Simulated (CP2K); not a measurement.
CP2K 2026.2, DFT, PBE, Gaussian and plane waves, DZVP-MOLOPT bases, GTH-PBE potentials: Cs2O2, atoms displaced (from the phase in space group 71, mp-7896), 4 atoms. Basis and mesh were picked for this test and aren't claimed converged.

| Property | Result |
|---|---|
| cell | 5.42, 5.42, 5.42 Å; 132.8, 107.1, 91.5° |
| distance to the nearest atom | 1.49 to 2.94 Å |
| task | scf |
| basis | O=DZVP-MOLOPT-SR-GTH-q6 Cs=DZVP-MOLOPT-SR-GTH-q9 |
| GLOBAL/RUN_TYPE | ENERGY_FORCE |
| GLOBAL/PRINT_LEVEL | LOW |
| QS/METHOD | GPW |
| QS/EPS_DEFAULT | 1e-12 |
| MGRID/CUTOFF | 400 Ry |
| MGRID/REL_CUTOFF | 50 Ry |
| SCF/SCF_GUESS | ATOMIC |
| SCF/EPS_SCF | 1e-06 |
| SCF/MAX_SCF | 150 |
| SCF/DIAGONALIZATION/ALGORITHM | STANDARD |
| SCF/ADDED_MOS | 6 |
| SCF/SMEAR/METHOD | FERMI_DIRAC |
| SCF/SMEAR/ELECTRONIC_TEMPERATURE | [K] 300 |
| KPOINTS/SCHEME | MONKHORST-PACK 4 4 4 |
| KPOINTS/GAMMA_CENTERED | T |
| GLOBAL/PREFERRED_DIAG_LIBRARY | ELPA (default) |
| MGRID/NGRIDS | 4 (default) |
| basis functions | 54 |

Settings of this run: SCF/MIXING/METHOD = BROYDEN_MIXING, SCF/MIXING/ALPHA = 0.4, SCF/MIXING/NBUFFER = 8, SCF/MIXING/BETA = 2.5, SCF/MIXING/NSKIP = 0, SCF/MIXING/NMIXING = 2; 2 ranks.

| step | method | convergence | change of energy (Ha) |
|---|---|---|---|
| 1 | NoMix/Diag. | 2.05358592 | -7.27E+01 |
| 2 | Broy./Diag. | 0.07210346 | 3.02E+00 |
| 3 | Broy./Diag. | 0.38886012 | -1.70E+00 |
| 4 | Broy./Diag. | 0.04104158 | -1.05E+00 |
| 5 | Broy./Diag. | 0.34497317 | 4.80E-01 |
| 6 | Broy./Diag. | 0.11578566 | -3.92E-01 |
| 7 | Broy./Diag. | 0.25081504 | 2.66E-01 |
| 8 | Broy./Diag. | 0.05191854 | -3.56E-01 |
| 9 | Broy./Diag. | 0.07042607 | 1.11E-01 |
| 10 | Broy./Diag. | 0.02404963 | -6.38E-02 |
| 11 | Broy./Diag. | 0.01645332 | 5.51E-02 |
| 12 | Broy./Diag. | 0.01116371 | -3.26E-02 |
| 13 | Broy./Diag. | 0.00135007 | 1.40E-03 |
| 14 | Broy./Diag. | 0.00560674 | -9.86E-03 |
| 15 | Broy./Diag. | 0.00098760 | 8.67E-04 |
| 16 | Broy./Diag. | 0.00095568 | -2.78E-03 |
| 17 | Broy./Diag. | 0.00084643 | -3.70E-03 |
| 18 | Broy./Diag. | 0.00040598 | -1.39E-03 |
| 19 | Broy./Diag. | 0.00027611 | -3.84E-04 |
| 20 | Broy./Diag. | 0.00014119 | 1.65E-04 |
| 21 | Broy./Diag. | 0.00001657 | 1.23E-05 |
| 22 | Broy./Diag. | 0.00003245 | -5.88E-05 |
| 23 | Broy./Diag. | 0.00001404 | -6.21E-05 |
| 24 | Broy./Diag. | 0.00000819 | -1.06E-05 |
| 25 | Broy./Diag. | 0.00001120 | -3.82E-07 |
| 26 | Broy./Diag. | 0.00000869 | -4.47E-06 |
| 27 | Broy./Diag. | 0.00000476 | 1.68E-05 |
| 28 | Broy./Diag. | 0.00000534 | 6.27E-06 |
| 29 | Broy./Diag. | 0.00000375 | 8.96E-06 |
| 30 | Broy./Diag. | 0.00000238 | 1.18E-05 |
| 31 | Broy./Diag. | 0.00000374 | 6.46E-06 |
| 32 | Broy./Diag. | 0.00000130 | -1.31E-06 |
| 33 | Broy./Diag. | 0.00000058 | -1.26E-06 |

It converged after 33 SCF steps.

### Question
The cycle is slow. Which setting should be changed?

### Answer
One answer among several that fit: SCF/MIXING/BETA = 0.5 (default) (15 SCF steps) or SCF/MIXING/BETA = 1 (18 SCF steps), all else kept. The other changes of this size gave: SCF/MIXING/BETA = 1.5 (21). The first change moves the result by: energy under 0.001 meV/atom, forces (largest component) 0.0033 meV/Å. Counts are of single runs.
